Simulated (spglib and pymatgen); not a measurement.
**Ti₅Re₂₄: one structure**

```cif
data_Re48Ti10
_chemical_formula_sum 'Ti10 Re48'
_space_group_name_H-M_alt 'I-43m'
_space_group_IT_number 217
_space_group_name_Hall 'I -4 2 3'
_cell_length_a 9.61688
_cell_length_b 9.61688
_cell_length_c 9.61688
_cell_angle_alpha 90.000
_cell_angle_beta 90.000
_cell_angle_gamma 90.000
loop_
_atom_site_label
_atom_site_type_symbol
_atom_site_symmetry_multiplicity
_atom_site_Wyckoff_symbol
_atom_site_fract_x
_atom_site_fract_y
_atom_site_fract_z
_atom_site_occupancy
Ti1 Ti 2 a 0.00000 0.00000 0.00000 1
Ti2 Ti 8 c 0.18376 0.18376 0.18376 1
Re1 Re 24 g 0.14083 0.14083 0.45879 1
Re2 Re 24 g 0.09134 0.09134 0.71587 1
```

### Question
Which lines does a powder of this crystal give with Cu Kα1 radiation (λ = 1.54056 Å)?

### Answer
Simulated powder pattern, Cu Kα1, λ = 1.54056 Å (kinematic, ideal powder, no thermal factors, no anomalous dispersion; the 30 strongest lines at most, above 1 %, up to 2θ = 90°):

| 2θ (°) | d (Å) | I/Imax (%) | hkl |
|---|---|---|---|
| 13.01 | 6.800 | 9.0 | (110) |
| 18.44 | 4.808 | 1.2 | (200) |
| 22.63 | 3.926 | 15 | (211) |
| 26.19 | 3.400 | 6.9 | (220) |
| 29.34 | 3.041 | 1.0 | (310) |
| 32.22 | 2.776 | 1.2 | (222) |
| 37.37 | 2.404 | 11 | (400) |
| 39.73 | 2.267 | 100 | (411)+(330) |
| 44.13 | 2.050 | 42 | (332) |
| 46.21 | 1.963 | 8.9 | (422) |
| 48.21 | 1.886 | 40 | (431)+(510) |
| 52.04 | 1.756 | 2.3 | (521) |
| 55.68 | 1.649 | 1.5 | (433)+(530) |
| 60.87 | 1.521 | 1.3 | (620) |
| 64.19 | 1.450 | 1.5 | (622) |
| 67.41 | 1.388 | 6.0 | (444) |
| 68.99 | 1.360 | 9.8 | (550)+(710) |
| 72.11 | 1.309 | 30 | (721)+(552) |
| 73.65 | 1.285 | 13 | (642) |
| 75.18 | 1.263 | 7.2 | (730) |
| 78.20 | 1.221 | 6.0 | (651)+(732) |
| 81.19 | 1.184 | 3.2 | (811)+(741) |
| 84.16 | 1.149 | 3.1 | (653) |
| 85.63 | 1.133 | 13 | (822)+(660) |
| 87.10 | 1.118 | 2.8 | (743)+(831) |

Structure: Materials Project mp-518, relaxed with DFT. (spglib and pymatgen; tolerance 0.01 Å.)
